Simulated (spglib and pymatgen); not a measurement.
**Y₂OsC₂ in Pnma**

Space group Pnma (No. 62); a = 6.444 Å, b = 5.132 Å, c = 9.802 Å, α = β = γ = 90.00°

| atom | site | symmetry | x | y | z |
|---|---|---|---|---|---|
| Y | 4c | .m. | 0.1842 | 0.2500 | 0.0522 |
| Y | 4c | .m. | 0.0270 | 0.2500 | 0.7194 |
| Os | 4c | .m. | 0.2259 | 0.2500 | 0.3638 |
| C | 4c | .m. | 0.4623 | 0.2500 | 0.2419 |
| C | 4c | .m. | 0.1775 | 0.7500 | 0.0510 |

Decompose the zone-centre vibrations into irreducible representations and say which are IR or Raman active.

Point group mmm, 20 atoms in the primitive cell, 60 modes. Γ = 10Ag + 5B1g + 10B2g + 5B3g + 5Au + 10B1u + 5B2u + 10B3u. Acoustic: B1u + B2u + B3u. IR active: 9B1u + 4B2u + 9B3u. Raman active: 10Ag + 5B1g + 10B2g + 5B3g. Silent: 5Au. (Labels as in phonopy's character tables, standard setting.)

Coordinates from mp-1207742 of the Materials Project (computed, not measured). Worked out with spglib and pymatgen to 0.01 Å.
